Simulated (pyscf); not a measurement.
Optimised with ωB97X-D3(BJ)/def2-SVP in PySCF.

Problem. HO–SnH₃ + HO–SnH₃ + water (H₂O) → H₃Sn–O–SnH₃ + water (H₂O) + water (H₂O)
Surface: singlet. Broken: O–Sn, H–O, H–O. Formed: O–Sn, H–O, H–O. Give ΔE‡ and ΔE from ωB97M-D3(BJ)/def2-TZVP, relative to the separated reactants.

Solution. ΔE‡ = -0.29 eV, ΔE = -0.06 eV. Zero-point energy shifts the barrier by +0.06 eV. It is a multi-bond step, with an imaginary mode of 1025i cm⁻¹. On the reactant side the descent ends in an adduct with a O–Sn contact (not fully relaxed), 1.01 eV under the separated species and 0.56 eV under the saddle at ωB97X-D3(BJ)/def2-TZVP. On the product side the descent ends in a bound adduct, 0.86 eV under the separated species and 0.56 eV under the saddle at ωB97X-D3(BJ)/def2-TZVP. At ωB97M-D3(BJ) the saddle lies under the separated reactants, which points to a path from their complex (located at ωB97X-D3(BJ) alone). At ωB97M-D3(BJ) the saddle lies under the separated products, which points to a path from their complex (located at ωB97X-D3(BJ) alone). What is counted as formed (O–Sn) is already present as a longer contact in the reactant adduct; forming that adduct is a step of its own. At ωB97X-D3(BJ)/def2-TZVP the barrier from the zero used here is -0.45 eV. H₃Sn–O–SnH₃ lies 0.39 eV over its isomer HO–SnH₂–SnH₃ (electronic energy, ωB97M-D3(BJ)/def2-TZVP). This is the saddle that the search found; another between the same sides may lie lower. Elements past Kr carry the def2 core potentials, without spin-orbit coupling.
